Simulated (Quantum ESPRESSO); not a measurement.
# Collinear magnetic orders of EuS with Quantum ESPRESSO, part 2 of 2

A self-consistent run ends on one state, which hangs on the start. Several orders of EuS are started in Quantum ESPRESSO and their energies compared.

Quantum ESPRESSO 7.5; PBE with U = 6 eV on Eu f (atomic projectors); plane waves with SSSP 1.3 efficiency PBE potentials, no spin-orbit coupling.

So far, absolute magnetization (μB): step 2 (run 1, typed as ferro +) 7.14.

The database entry behind the starting cell differs from later determinations by our own check (0.1 to 0.3 % short, probably kX units), so it need not match the best structure at ambient conditions.

## 3. Run 2, typed as antiferro q=(0,1/2,1/2) +−

The cell is doubled to 4 atoms to hold this order. The wavevector q is in fractions of the reciprocal vectors of the crystal's primitive cell, as the cells of these inputs are built from it; moments change sign between cells as cos(2π q·R).

pw.in reads:

```
&CONTROL
  calculation = 'scf'
  prefix = 'pwscf'
  outdir = './tmp'
  pseudo_dir = './pseudo'
  disk_io = 'nowf'
/
&SYSTEM
  ibrav = 0
  celldm(1) = 8
  nat = 4
  ntyp = 3
  ecutwfc = 50
  ecutrho = 400
  nbnd = 32
  occupations = 'smearing'
  smearing = 'fd'
  degauss = 0.00367493
  nspin = 2
  starting_magnetization(1) = 0.4118
  starting_magnetization(2) = -0.4118
  starting_magnetization(3) = 0
/
&ELECTRONS
  conv_thr = 8d-09
  electron_maxstep = 150
  mixing_beta = 0.3
/
ATOMIC_SPECIES
Eu1   151.9640 Eu.paw.z_17.atompaw.wentzcovitch.v1.2.upf
Eu2   151.9640 Eu.paw.z_17.atompaw.wentzcovitch.v1.2.upf
S      32.0600 s_pbe_v1.4.uspp.F.UPF
CELL_PARAMETERS alat
   0.0000000000000    0.7035686577747    0.7035686577747
   1.4071373155495    0.0000000000000    1.4071373155495
   1.4071373155495    0.7035686577747    0.7035686577747
ATOMIC_POSITIONS crystal
Eu1     0.0000000000    0.0000000000    0.0000000000
Eu2     0.0000000000    0.5000000000    0.0000000000
S       0.5000000000    0.0000000000    0.5000000000
S       0.5000000000    0.5000000000    0.5000000000
K_POINTS automatic
8 4 8 0 0 0
HUBBARD {atomic}
U Eu1-4f 6.0000
U Eu2-4f 6.0000
```

The run is started by

```
$ OMP_NUM_THREADS=1 mpirun -n 4 pw.x -nk 4 -in pw.in > pw.out
```

What it wrote:

```text
[banner, memory and clock lines left out]
Program PWSCF v.7.5 starts

     file Eu.paw.z_17.atompaw.wentzcovitch.v1.2.upf: wavefunction(s)  6S 0P 5D 0D 4F 0F renormalized
     file Eu.paw.z_17.atompaw.wentzcovitch.v1.2.upf: wavefunction(s)  6S 0P 5D 0D 4F 0F renormalized
     Message from routine setup:
     using ibrav=0 with symmetry is DISCOURAGED, use correct ibrav instead

     bravais-lattice index     =            0
     lattice parameter (alat)  =       8.0000  a.u.
     unit-cell volume          =     713.2625 (a.u.)^3
     number of atoms/cell      =            4
     number of atomic types    =            3
     number of electrons       =        46.00
     number of Kohn-Sham states=           32
     kinetic-energy cutoff     =      50.0000  Ry
     charge density cutoff     =     400.0000  Ry
     scf convergence threshold =      8.0E-09
     mixing beta               =       0.3000
     number of iterations used =            8  plain     mixing
     Exchange-correlation=  SLA  PW   PBX  PBC
                           (   1   4   3   4   0   0   0)
     Hubbard projectors: atomic
     Hubbard parameters of DFT+U (Dudarev formulation) in eV:
     U(Eu1-4f) =  6.0000
     U(Eu2-4f) =  6.0000

     Internal variables: lda_plus_u =T, lda_plus_u_kind = 0

     Internal variables: orbital_resolved =F, hub_pot_fix =F, apply_U = F

     celldm(1)=   8.000000  celldm(2)=   0.000000  celldm(3)=   0.000000
     celldm(4)=   0.000000  celldm(5)=   0.000000  celldm(6)=   0.000000

     crystal axes: (cart. coord. in units of alat)
               a(1) = (   0.000000   0.703569   0.703569 )
               a(2) = (   1.407137   0.000000   1.407137 )
               a(3) = (   1.407137   0.703569   0.703569 )

     reciprocal axes: (cart. coord. in units 2 pi/alat)
               b(1) = ( -0.710663  0.710663  0.710663 )
               b(2) = (  0.000000 -0.710663  0.710663 )
               b(3) = (  0.710663  0.710663 -0.710663 )

     PseudoPot. # 1 for Eu read from file:
     Eu.paw.z_17.atompaw.wentzcovitch.v1.2.upf
     Pseudo is Projector augmented-wave + core cor, Zval = 17.0

     PseudoPot. # 2 for Eu read from file:
     Eu.paw.z_17.atompaw.wentzcovitch.v1.2.upf
     Pseudo is Projector augmented-wave + core cor, Zval = 17.0

     PseudoPot. # 3 for S  read from file:
     s_pbe_v1.4.uspp.F.UPF
     Pseudo is Ultrasoft + core correction, Zval =  6.0

     atomic species   valence    mass     pseudopotential
     Eu1              17.00   151.96400     Eu( 1.00)
     Eu2              17.00   151.96400     Eu( 1.00)
     S                 6.00    32.06000     S ( 1.00)

     Starting magnetic structure
     atomic species   magnetization
     Eu1             0.412
     Eu2            -0.412
     S               0.000

     16 Sym. Ops., with inversion, found

   Cartesian axes

     site n.     atom                  positions (alat units)
         1        Eu1    tau(   1) = (   0.0000000   0.0000000   0.0000000  )
         2        Eu2    tau(   2) = (   0.7035687   0.0000000   0.7035687  )
         3        S      tau(   3) = (   0.7035687   0.7035687   0.7035687  )
         4        S      tau(   4) = (   1.4071373   0.7035687   1.4071373  )

     number of k points=    39  Fermi-Dirac smearing, width (Ry)=  0.0037
                       cart. coord. in units 2pi/alat
        k(    1) = (   0.0000000   0.0000000   0.0000000), wk =   0.0039062
        k(    2) = (   0.0888328   0.0888328  -0.0888328), wk =   0.0312500
        k(    3) = (   0.1776657   0.1776657  -0.1776657), wk =   0.0312500
        k(    4) = (   0.2664985   0.2664985  -0.2664985), wk =   0.0312500
        k(    5) = (  -0.3553313  -0.3553313   0.3553313), wk =   0.0078125
        [... 34 further k-points ...]

     Dense  grid:    96223 G-vectors     FFT dimensions: (  54, 108,  90)

     Smooth grid:    33943 G-vectors     FFT dimensions: (  36,  72,  64)

     Generating pointlists ...
     new r_m :   0.2902 (alat units)  2.3218 (a.u.) for type    1
     new r_m :   0.2902 (alat units)  2.3218 (a.u.) for type    2
     new r_m :   0.2902 (alat units)  2.3218 (a.u.) for type    3

     Initial potential from superposition of free atoms

     starting charge      45.9905, renormalised to      46.0000

     STARTING HUBBARD OCCUPATIONS:

     =================== HUBBARD OCCUPATIONS ===================
     ------------------------ ATOM    1 ------------------------
     Tr[ns(  1)] (up, down, total) =   6.00000  0.00000  6.00000
     Atomic magnetic moment for atom   1 =   6.00000
     [... lines left out ...]
     ------------------------ ATOM    2 ------------------------
     Tr[ns(  2)] (up, down, total) =   0.00000  6.00000  6.00000
     Atomic magnetic moment for atom   2 =  -6.00000
     [... lines left out ...]
     Number of occupied Hubbard levels =   12.0000

     Atomic wfc used for Hubbard projectors are NOT orthogonalized

     Starting wfcs are   72 randomized atomic wfcs
     Checking if some PAW data can be deallocated...

     Self-consistent Calculation

     iteration #  1     ecut=    50.00 Ry     beta= 0.30
     Davidson diagonalization with overlap
     ethr =  1.00E-02,  avg # of iterations =  1.9

     =================== HUBBARD OCCUPATIONS ===================
     ------------------------ ATOM    1 ------------------------
     Tr[ns(  1)] (up, down, total) =   7.00185  0.02011  7.02197
     Atomic magnetic moment for atom   1 =   6.98174
     [... lines left out ...]
     ------------------------ ATOM    2 ------------------------
     Tr[ns(  2)] (up, down, total) =   0.01979  7.00127  7.02106
     Atomic magnetic moment for atom   2 =  -6.98148
     [... lines left out ...]
     Number of occupied Hubbard levels =   14.0430

     total energy              =   -1333.54627490 Ry
     estimated scf accuracy    <       1.07291117 Ry

     total magnetization       =     0.00 Bohr mag/cell
     absolute magnetization    =    14.38 Bohr mag/cell

     iteration #  2     ecut=    50.00 Ry     beta= 0.30
     Davidson diagonalization with overlap
     ethr =  2.33E-03,  avg # of iterations =  5.6

     total energy              =   -1333.75298677 Ry
     estimated scf accuracy    <       0.25399772 Ry

     total magnetization       =     0.00 Bohr mag/cell
     absolute magnetization    =    14.34 Bohr mag/cell

     [... further iterations left out ...]

     iteration # 12     ecut=    50.00 Ry     beta= 0.30
     Davidson diagonalization with overlap
     ethr =  6.50E-09,  avg # of iterations =  3.2

     total energy              =   -1333.84611868 Ry
     estimated scf accuracy    <       0.00000030 Ry

     total magnetization       =     0.00 Bohr mag/cell
     absolute magnetization    =    14.09 Bohr mag/cell

     iteration # 13     ecut=    50.00 Ry     beta= 0.30
     Davidson diagonalization with overlap
     ethr =  6.52E-10,  avg # of iterations =  6.2

     Magnetic moment per site  (integrated on atomic sphere of radius R)
     atom   1 (R=0.290)  charge= 14.6843  magn=  6.8443
     atom   2 (R=0.290)  charge= 14.6843  magn= -6.8443
     atom   3 (R=0.290)  charge=  5.5181  magn=  0.0243
     atom   4 (R=0.290)  charge=  5.5181  magn= -0.0243

     End of self-consistent calculation

     =================== HUBBARD OCCUPATIONS ===================
     ------------------------ ATOM    1 ------------------------
     Tr[ns(  1)] (up, down, total) =   6.93350  0.01400  6.94750
     Atomic magnetic moment for atom   1 =   6.91950
     [... lines left out ...]
     ------------------------ ATOM    2 ------------------------
     Tr[ns(  2)] (up, down, total) =   0.01400  6.93350  6.94750
     Atomic magnetic moment for atom   2 =  -6.91950
     [... lines left out ...]
     Number of occupied Hubbard levels =   13.8950

     [... lines left out ...]
     the Fermi energy is     9.6114 ev

!    total energy              =   -1333.84611893 Ry
     estimated scf accuracy    <          4.0E-09 Ry
     smearing contrib. (-TS)   =      -0.00000086 Ry
     internal energy E=F+TS    =   -1333.84611807 Ry

     The total energy is F=E-TS. E is the sum of the following terms:
     one-electron contribution =    -177.29787367 Ry
     hartree contribution      =     121.00302949 Ry
     xc contribution           =     -59.93812198 Ry
     ewald contribution        =    -304.23215696 Ry
     Hubbard energy            =       0.03519508 Ry
     one-center paw contrib.   =    -913.41619002 Ry

     total magnetization       =     0.00 Bohr mag/cell
     absolute magnetization    =    14.09 Bohr mag/cell

     convergence has been achieved in  13 iterations
```

Run time: 2.4 min. Hardware: 4 MPI ranks of Intel Xeon Platinum 8375C at 2.90GHz (Ice Lake), shared host; peak memory 1.7 GiB.

Spin moment in the atom's sphere by atom:

```tsv
atom	spin moment in the atom's sphere (μB)
Eu1	6.84
Eu2	-6.84
S3	0.02
S4	-0.02
```

This step gave:

| Item | Value |
| --- | --- |
| smearing term TS | 1.17e-5 eV |
| magnetization | 0 μB |
| absolute magnetization | 14.09 μB |
| final state | antiferromagnetic |

Spin density in the ac plane of the conventional cell at fractional y = 0.000, with atoms of Eu and S within 0.2 Å of it.

Ten even steps from '0' (-8.0 e/Å³) to '9' (7.9 e/Å³), each cell a mean:
```
97555555555555568
65555555555555556
55555555555555555
55555555555555555
55555554445555555
55555544444455555
55555443234455555
55555442003445555
55555442013455555
55555444334455555
55555544444555555
55555555555555555
55555555555555555
55555555555555555
76555555555555557
97555555555555569
```
Columns run along a (6.0 Å), rows up along c (6.0 Å), edges of the conventional cell, whose origin can differ from the input's. Atoms in or near the plane, at fractional coordinates: Eu at (0.00, 0.00), Eu at (0.50, 0.50), S at (0.50, 0.00), S at (0.00, 0.50).

Valence density in the ac plane of the conventional cell at fractional y = 0.000, with atoms of Eu and S within 0.2 Å of it. It is the smooth field of the valence electrons, not physical close to the nuclei.

Ten steps, logarithmic in the rise over the least value, from '0' (0 e/Å³) to '9' (11 e/Å³), each cell a mean:
```
98631244445322479
76411234544211357
43200123332100124
21000011211000011
22100012221000112
44210135654201234
45421257886311344
54431369997422354
44421368997422354
54321246775311244
33210023442100123
21100001211000012
22100012221100012
65310124443210245
87521245444311368
99631344545322589
```
Columns run along a (6.0 Å), rows up along c (6.0 Å), edges of the conventional cell, whose origin can differ from the input's. Atoms in or near the plane, at fractional coordinates: Eu at (0.00, 0.00), Eu at (0.50, 0.50), S at (0.50, 0.00), S at (0.00, 0.50).

## 4. Run 3, typed as antiferro q=(0,0,1/2) +−

The cell is doubled to 4 atoms to hold this order.

pw.in, as its differences from that of step 3:

```diff
@@ -34,11 +34,11 @@
    0.0000000000000    0.7035686577747    0.7035686577747
-   1.4071373155495    0.0000000000000    1.4071373155495
-   1.4071373155495    0.7035686577747    0.7035686577747
+   0.7035686577747    0.0000000000000    0.7035686577747
+   1.4071373155495    1.4071373155495    0.0000000000000
 ATOMIC_POSITIONS crystal
 Eu1     0.0000000000    0.0000000000    0.0000000000
-Eu2     0.0000000000    0.5000000000    0.0000000000
-S       0.5000000000    0.0000000000    0.5000000000
-S       0.5000000000    0.5000000000    0.5000000000
+Eu2     0.0000000000    0.0000000000    0.5000000000
+S       0.5000000000    0.5000000000    0.2500000000
+S       0.5000000000    0.5000000000    0.7500000000
 K_POINTS automatic
-8 4 8 0 0 0
+8 8 4 0 0 0
 HUBBARD {atomic}
```

What it wrote:

```text
     [... lines left out ...]
Program PWSCF v.7.5 starts
     [... lines left out ...]
     number of atoms/cell      =            4
     [... lines left out ...]
     number of electrons       =        46.00
     number of Kohn-Sham states=           32
     kinetic-energy cutoff     =      50.0000  Ry
     charge density cutoff     =     400.0000  Ry
     scf convergence threshold =      8.0E-09
     [... lines left out ...]
     12 Sym. Ops., with inversion, found
     [... lines left out ...]
     number of k points=    35  Fermi-Dirac smearing, width (Ry)=  0.0037
     [... lines left out ...]
     iteration # 15     ecut=    50.00 Ry     beta= 0.30
     [... lines left out ...]
     Magnetic moment per site  (integrated on atomic sphere of radius R)
     atom   1 (R=0.290)  charge= 14.6845  magn=  6.8510
     atom   2 (R=0.290)  charge= 14.6845  magn= -6.8510
     atom   3 (R=0.290)  charge=  5.5178  magn=  0.0000
     atom   4 (R=0.290)  charge=  5.5178  magn=  0.0000
     [... lines left out ...]
     Tr[ns(  1)] (up, down, total) =   6.93391  0.01387  6.94778
     [... lines left out ...]
     Tr[ns(  2)] (up, down, total) =   0.01387  6.93391  6.94778
     [... lines left out ...]
     the Fermi energy is     9.5678 ev
!    total energy              =   -1333.84645586 Ry
     estimated scf accuracy    <          7.8E-10 Ry
     smearing contrib. (-TS)   =      -0.00000035 Ry
     [... lines left out ...]
     total magnetization       =    -0.00 Bohr mag/cell
     absolute magnetization    =    14.15 Bohr mag/cell
     convergence has been achieved in  15 iterations
```

Run time: 2 min. Hardware: 4 MPI ranks; peak memory 1.6 GiB; 8 min of CPU time.

Spin moment in the atom's sphere by atom:

```tsv
atom	spin moment in the atom's sphere (μB)
Eu1	6.85
Eu2	-6.85
S3	0.00
S4	0.00
```

Read from the output:

```
smearing term TS       : 4.81e-6 eV
magnetization          : 0 μB
absolute magnetization : 14.15 μB
final state            : antiferromagnetic
```

## 5. Run 4 (no spin polarisation)

pw.in reads:

```
&CONTROL
  calculation = 'scf'
  prefix = 'pwscf'
  outdir = './tmp'
  pseudo_dir = './pseudo'
  disk_io = 'nowf'
/
&SYSTEM
  ibrav = 0
  celldm(1) = 8
  nat = 2
  ntyp = 2
  ecutwfc = 50
  ecutrho = 400
  nbnd = 18
  occupations = 'smearing'
  smearing = 'fd'
  degauss = 0.00367493
/
&ELECTRONS
  conv_thr = 4d-09
  electron_maxstep = 150
  mixing_beta = 0.3
/
ATOMIC_SPECIES
Eu    151.9640 Eu.paw.z_17.atompaw.wentzcovitch.v1.2.upf
S      32.0600 s_pbe_v1.4.uspp.F.UPF
CELL_PARAMETERS alat
   0.0000000000000    0.7035686577747    0.7035686577747
   0.7035686577747    0.0000000000000    0.7035686577747
   0.7035686577747    0.7035686577747    0.0000000000000
ATOMIC_POSITIONS crystal
Eu      0.0000000000    0.0000000000    0.0000000000
S       0.5000000000    0.5000000000    0.5000000000
K_POINTS automatic
8 8 8 0 0 0
HUBBARD {atomic}
U Eu-4f 6.0000
```

What it wrote:

```text
     [... lines left out ...]
Program PWSCF v.7.5 starts
     [... lines left out ...]
     number of atoms/cell      =            2
     [... lines left out ...]
     number of electrons       =        23.00
     number of Kohn-Sham states=           18
     kinetic-energy cutoff     =      50.0000  Ry
     charge density cutoff     =     400.0000  Ry
     scf convergence threshold =      4.0E-09
     [... lines left out ...]
     48 Sym. Ops., with inversion, found
     [... lines left out ...]
     number of k points=    29  Fermi-Dirac smearing, width (Ry)=  0.0037
     [... lines left out ...]
     iteration # 31     ecut=    50.00 Ry     beta= 0.30
     [... lines left out ...]
     Tr[ns(  1)] =   6.31032
     [... lines left out ...]
     the Fermi energy is    11.1670 ev
!    total energy              =    -666.30782389 Ry
     estimated scf accuracy    <          4.5E-10 Ry
     smearing contrib. (-TS)   =      -0.00252818 Ry
     [... lines left out ...]
     convergence has been achieved in  31 iterations
```

It took 33 s on 4 MPI ranks; peak memory 0.89 GiB.

Numbers from this step:

```yaml
smearing_term_ts: 0.03440 eV
final_state: non-magnetic (no spin polarisation)
```

## 6. The states side by side

An order is kept where moments of 0.15 μB or more survive with the typed signs; meshes match where a doubled cell samples the same k points as the first cell.

Orders:

```tsv
start	final state	typed order kept	energy over the lowest (meV a seeded atom)	largest site moment (μB)	net moment (μB a cell of the first run)	mesh matched	CPU time (s)
ferro +	ferromagnetic	yes	0	6.852	7	yes	131.6
antiferro q=(0,1/2,1/2) +-	antiferromagnetic	yes	9.825	6.844	0	yes	573.8
antiferro q=(0,0,1/2) +-	antiferromagnetic	yes	7.533	6.851	0	yes	481.1
no spin polarisation	non-magnetic	-	8381	0	0	yes	130.9
```

## 7. Couplings from the energies

E = −Σ J e·e over ordered pairs of unit vectors, so each pair counts twice. As many shells are taken as there are differences of energy, so the couplings are solved for and no residual tests the model; further shells are folded in, and shells whose pairs keep their relative signs in all orders cancel and are not probed. Couplings from the energies:

```tsv
pair	distance (Å)	neighbours an atom	J (meV)
Eu-Eu	4.212	12	0.6141
Eu-Eu	5.957	6	0.01368
```

## 8. Occupations of the corrected shells in the lowest state

Occupations of the Hubbard shells:

```tsv
block	type	shell	spin	electrons	occupation numbers
1	Eu	4f	up	6.929	0.988 0.988 0.988 0.992 0.992 0.992 0.992
1	Eu	4f	down	0.0139	0.000 0.001 0.001 0.001 0.003 0.003 0.003
```

## 9. Outcome

```json
{"lowest state found": "ferromagnetic (from ferro +)", "largest site moment": "6.85 μB", "next state with moments": "antiferromagnetic, 7.53 meV a seeded atom higher", "state without moments (under the same U)": "8381 meV a seeded atom higher", "J of the weightiest shell (Eu-Eu, 4.21 Å; E = −Σ J e·e, ordered pairs)": "0.614 meV"}
```

What this shows: Under a U the spinless run pays the Hubbard penalty of a partly filled shell, so its energy overstates what forming the moments gains. The largest moment changes by 0.11 % between the kept orders, as for well localised moments. Only these 4 starts were compared; other wavevectors, canted and longer-period orders were not. The 4f shell is half filled, so the spin-only picture is fair.

[Logs and program files are shortened in this print: banners, set-up blocks, solver, clock and traceback lines can be left out without a mark of their own.]

[Logs are printed without paths, hosts, clocks, repeated set-up lines and the standing remarks that a program may print on its own settings, such as how far it seeks lower states.]

[Hosts, paths, dates, database ids (printed as entryN), source tags and the programs' standing remarks are cut or masked in the printed files.]

[Where a cell is said to come from a database of computed structures, the database is the Materials Project.]
